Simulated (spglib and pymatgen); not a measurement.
**Ce2SbAu3 in Pmm2**

Space group Pmm2 (No. 25); a = 3.5970 Å, b = 4.7977 Å, c = 8.4400 Å, α = β = γ = 90.00°

```json
[
 {"atom": "Ce", "site": "1a", "symmetry": "mm2", "x": "0.0000", "y": "0.0000", "z": "0.9834"},
 {"atom": "Ce", "site": "1b", "symmetry": "mm2", "x": "0.0000", "y": "0.5000", "z": "0.5184"},
 {"atom": "Sb", "site": "1c", "symmetry": "mm2", "x": "0.5000", "y": "0.0000", "z": "0.3334"},
 {"atom": "Au", "site": "1d", "symmetry": "mm2", "x": "0.5000", "y": "0.5000", "z": "0.8341"},
 {"atom": "Au", "site": "1d", "symmetry": "mm2", "x": "0.5000", "y": "0.5000", "z": "0.1623"},
 {"atom": "Au", "site": "1c", "symmetry": "mm2", "x": "0.5000", "y": "0.0000", "z": "0.6684"}
]
```

**Question.** What layers does a cut along (010) meet, and what is the surface unit cell?

**Answer.** Surface mesh 3.597 Å × 8.440 Å, angle 90.0°, area 30.36 Å². The stacking repeats (up to a lateral shift) every 4.798 Å. Layers (atoms within 0.1 Å grouped), per mesh:

```tsv
layer	height (Å)	atoms	gap to next (Å)
1	0.00	Au Ce Sb	2.40
2	2.40	Au2 Ce	2.40
```

Structure: Materials Project mp-1226895, relaxed with DFT. Analysis: spglib and pymatgen, 0.01 Å.
